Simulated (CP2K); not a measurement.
A self-consistent single point of AgCl (I4mm, 2 atoms in the cell) with CP2K.

Level of theory: PBE, GPW, DZVP-MOLOPT-SR-GTH basis, GTH-PBE potentials (GTH_POTENTIALS) in CP2K.

```
CELL_PARAMETERS angstrom
      3.90482     0.00000     0.00000
      1.95241     3.38167     0.00000
      1.95241     1.12722     3.18827
ATOMIC_POSITIONS crystal
  Ag 0.00905 0.00905 0.99095
  Cl 0.50000 0.50000 0.50000
```

Reference input (self-consistent single point, DFT PBE, GPW, DZVP-MOLOPT-SR-GTH basis, GTH-PBE potentials (GTH_POTENTIALS)): CUTOFF = 500 Ry; REL_CUTOFF = 60 Ry; SMEAR/METHOD = FERMI_DIRAC; ELECTRONIC_TEMPERATURE = 232.09 K; KPOINTS/SCHEME = MONKHORST-PACK 4 4 4; GAMMA_CENTERED = T; XC_FUNCTIONAL = PBE; Ag/BASIS_SET = DZVP-MOLOPT-SR-GTH; Ag/POTENTIAL = GTH-PBE-q11; Cl/BASIS_SET = DZVP-MOLOPT-SR-GTH; Cl/POTENTIAL = GTH-PBE-q7; METHOD = GPW. This run's input differs from it in these lines:

```diff
@@ -39,4 +39,3 @@
     &KPOINTS
-      SCHEME MONKHORST-PACK 4 4 4
-      GAMMA_CENTERED T
+      SCHEME MONKHORST-PACK 8 8 8
     &END KPOINTS
```

Output, abridged:

```
 SCF WAVEFUNCTION OPTIMIZATION

  Step     Update method      Time    Convergence         Total energy    Change
     1 NoMix/Diag. 0.30E+00      -     0.77830438       -52.0653557167 -5.21E+01
     2 Broy./Diag. 0.30E+00      -     0.06977333       -51.9178611819  1.47E-01
     3 Broy./Diag. 0.30E+00      -     0.03522913       -51.9783216339 -6.05E-02
     4 Broy./Diag. 0.30E+00      -     0.00914559       -52.0253059306 -4.70E-02
     5 Broy./Diag. 0.30E+00      -     0.00084703       -52.0384074998 -1.31E-02
     6 Broy./Diag. 0.30E+00      -     0.00147970       -52.0329129889  5.49E-03
     7 Broy./Diag. 0.30E+00      -     0.00006760       -52.0290471832  3.87E-03
     8 Broy./Diag. 0.30E+00      -     0.00006721       -52.0289937700  5.34E-05
     9 Broy./Diag. 0.30E+00      -     0.00000223       -52.0290850982 -9.13E-05
    10 Broy./Diag. 0.30E+00      -     0.00000152       -52.0290870141 -1.92E-06
    11 Broy./Diag. 0.30E+00      -     0.00000062       -52.0290869238  9.03E-08
  *** SCF run converged in    11 steps ***

  Overlap energy of the core charge distribution:               0.00000000001128
  Self energy of the core charge distribution:                -93.59704815638217
  Core Hamiltonian energy:                                     28.32658851037200
  Hartree energy:                                              22.00613186675217
  Exchange-correlation energy:                                 -8.76475914454947
  Electronic entropic energy:                                  -0.00000000000000
  Fermi energy:                                                 0.15863880201804

  Total energy:                                               -52.02908692379619
  Total energy (extrapolated to T->0):                        -52.02908692379619

   [... lines left out ...]

 STRESS| Analytical stress tensor [bar]
 STRESS|                        x                   y                   z
 STRESS|      x        3.02470261824E+04   3.90416498387E+02  -5.54033235079E+02
 STRESS|      y        3.90416498387E+02   2.97973113052E+04  -3.20594988096E+02
 STRESS|      z       -5.54033235079E+02  -3.20594988096E+02   3.00237287647E+04
 STRESS| 1/3 Trace                                             3.00226887508E+04
```

The run converged in 11 iterations. Against the reference run the free energy goes down by 7.4 meV/atom, the pressure goes from 3.22 to 3.00 GPa, the largest force hardly changes (0.071 to 0.072 eV/Å) and the gap on the mesh goes from 0.879 to 1.150 eV.

The starting cell has typed, rounded lattice constants, without a prior relaxation at this level. Its lattice was rescaled by up to half a per cent. One atom was moved a little off its site on purpose. Values carry the incompleteness of an atom-centred basis. Another mesh or the band path of this cell gives a smaller gap, so this value is not converged in the mesh.

Cost on one core of a shared machine: roughly 40 s.
